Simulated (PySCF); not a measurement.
Members of the series CXY, Y = H; each row names its spin state. Isolated molecules, 0 K electronic values unless said otherwise. One relaxed conformer stands for each flexible species; it need not be the lowest. Strings in code marks are SMILES.

The HOMO–LUMO gap from two functionals at the same geometries (PBE0-D3(BJ)/def2-TZVP), both in PySCF: PBE-D3(BJ)/def2-TZVP and PBE0-D3(BJ)/def2-TZVP. 

```
species                                                                                                                   PBE-D3(BJ)/def2-TZVP (eV)
------------------------------------------------------------------------------------------------------------------------  -------------------------
X = hydroxy, multiplicity 1 (`[CH]O` (lower singlet; H–C–O–H torsion 0°))                                                                      2.19
X = amino, multiplicity 1 (`[CH]N` (lower singlet))                                                                                            2.98
X = mercapto, multiplicity 1 (`[CH]S` (lower singlet; H–C–S–H torsion 0°))                                                                     2.13
X = formyl, multiplicity 1 (`[CH]C=O` (singlet; the order of the spin states depends on the level; H–C–C–O torsion 83°))                       2.60
```

Q: What does PBE0-D3(BJ)/def2-TZVP give for each?

A: 
- X = hydroxy, multiplicity 1 (`[CH]O` (lower singlet; H–C–O–H torsion 0°)): 4.90
- X = amino, multiplicity 1 (`[CH]N` (lower singlet)): 5.59
- X = mercapto, multiplicity 1 (`[CH]S` (lower singlet; H–C–S–H torsion 0°)): 4.54
- X = formyl, multiplicity 1 (`[CH]C=O` (singlet; the order of the spin states depends on the level; H–C–C–O torsion 83°)): 5.08
Over these rows, drawn at random from the members with no instability flagged (it was tested for open shells, ions and some series alone), PBE minus PBE0-D3(BJ): mean -2.55 eV, from -2.71 eV to -2.41 eV.
